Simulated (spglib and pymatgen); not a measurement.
**Al5CuW2: one structure**

The cell below is in an arbitrary setting: basis, origin, orientation and order of atoms are not standard.

```
Al5CuW2
1.0
   -3.78194     3.78194     0.00000
   -3.78194     0.00000     0.00000
    0.00000     3.78194     8.25768
Al Cu W
5 1 2
Direct
  0.55893   0.46556   0.98363
  0.29780   0.22669   0.24476
  0.32006   0.70443   0.72250
  0.79780   0.22669   0.24476
  0.82006   0.70443   0.72250
  0.55893   0.96556   0.48363
  0.05893   0.46556   0.98363
  0.05893   0.96556   0.48363
```

### Question
Find the space group, the conventional cell and the occupied Wyckoff positions.

### Answer
Tetragonal, point group 4/mmm, Pearson symbol tP8; the primitive cell holds 8 atoms. Sites, in one of the equivalent choices of origin:

Space group P4/mmm (No. 123); a = 3.7819 Å, b = 3.7819 Å, c = 8.2577 Å, α = 90.00°, β = 90.00°, γ = 90.00°

```csv
atom,site,symmetry,x,y,z
Al,4i,2mm.,0.0000,0.5000,0.2611
Al,1c,4/mmm,0.5000,0.5000,0.0000
Cu,1b,4/mmm,0.0000,0.0000,0.5000
W,1a,4/mmm,0.0000,0.0000,0.0000
W,1d,4/mmm,0.5000,0.5000,0.5000
```

The structure is the DFT-relaxed one (GGA, GGA+U or r2SCAN) of Materials Project entry mp-1228126. By spglib and pymatgen, symprec 0.01 Å.
